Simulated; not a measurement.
Input (B3LYP/6-31G*):

Input for the program:
```yaml
crystal:
  periodic: [false, false, false]
  atoms:
    - {symbol: Si, position_ang: [-1.12483579, -0.04775029, -0.00880293]}
    - {symbol: Si, position_ang: [1.12483579, 0.04775029, 0.00880293]}
    - {symbol: H, position_ang: [-1.91270442, 1.19426245, -0.10242825]}
    - {symbol: H, position_ang: [-1.80598346, -1.35212410, 0.07332593]}
    - {symbol: H, position_ang: [1.91270442, -1.19426245, 0.10242825]}
    - {symbol: H, position_ang: [1.80598346, 1.35212410, -0.07332593]}
basis:
  gaussian:
    orbitals: 6-31G*
hamiltonian:
  xc: {name: B3LYP}
total_charge: 1
magnetization: {spin_polarized: true, initial_magnetization: 1}
phonons: {temperatures: {t_min: 298.15, t_max: 298.15, t_step: 100}}
```

Problem. Which harmonic wavenumbers does it give?

Solution. 322, 352, 370, 510, 519, 606, 852, 942, 2314, 2314, 2361, 2369 cm⁻¹ (unscaled; negative means imaginary).
